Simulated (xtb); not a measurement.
W(O)(S)(Cl)(SH) (ClHOS2W), SMILES [O]=[W](=[S])([SH])[Cl], multiplicity 1. All values are semi-empirical tight-binding results from xtb (GFN2-xTB unless named), good for trends rather than for accurate numbers. Coordinates come from a GFN2-xTB optimisation. The multiplicity is an assumed one; no other spin state was optimised. The structure was generated by enumeration; whether it is a known compound was not checked. Other conformers were not sampled.

Optimised geometry:

```xyz
6

W      0.1597     0.0948    -0.0977
O      1.4367     0.4184    -1.1359
S      0.8669    -0.6107     1.8350
Cl    -1.1913     1.7590     0.1805
S     -0.9815    -1.7556    -1.0151
H     -1.2249    -2.4039     0.1346
```

For metal compounds this method's bond lengths and energies can be far off.

Computed properties:
```
Quantity                                        Value
-------------------------------------  --------------
orbital gap                                   1.92 eV
zero-point energy                        8.3 kcal/mol
G − E(el) at 298.15 K (modified RRHO)  -13.7 kcal/mol
```

Q: Give the atomic charges and the Wiberg bond orders between heavy atoms. (An estimate is asked for; the answer gives what the named calculation found.)

A: charges (e) W1 0.75, O2 -0.42, S3 -0.29, Cl4 -0.09, S5 -0.17, H6 0.22. Bond orders W1–O2 2.19, W1–S3 2.26, W1–Cl4 1.33, W1–S5 1.37.
